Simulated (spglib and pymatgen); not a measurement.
Space group Cmcm (No. 63); a = 9.116 Å, b = 7.367 Å, c = 5.433 Å, α = β = γ = 90.00°

```tsv
atom	site	symmetry	x	y	z
Na	8g	..m	0.1748	0.1425	0.2500
Zn	4b	2/m..	0.0000	0.5000	0.0000
Ge	4c	m2m	0.0000	0.2306	0.7500
```

In the conventional cell, repeated periodically, the Ge atom at (0.0000, 0.2306, 0.7500) of the first cell is removed; no atom relaxes.

Task: Which space group has the crystal after this change?

Result: Orthorhombic, point group mm2 (order 4, from 8), Pearson symbol oP15. Sites in one of the equivalent settings:

Space group Pmm2 (No. 25); a = 5.433 Å, b = 9.116 Å, c = 7.367 Å, α = β = γ = 90.00°

```csv
atom,site,symmetry,x,y,z
Na,2g,m..,0.0000,0.1748,0.8575
Na,2h,m..,0.5000,0.1748,0.1425
Zn,2f,.m.,0.2500,0.5000,0.0000
Ge,1b,mm2,0.0000,0.5000,0.7306
Ge,1d,mm2,0.5000,0.5000,0.2694
Na,2g,m..,0.0000,0.3252,0.3575
Na,2h,m..,0.5000,0.3252,0.6425
Zn,2e,.m.,0.2500,0.0000,0.5000
Ge,1c,mm2,0.5000,0.0000,0.7694
```

Coordinates from mp-13520 of the Materials Project (computed, not measured). Analysis: spglib and pymatgen, 0.01 Å.
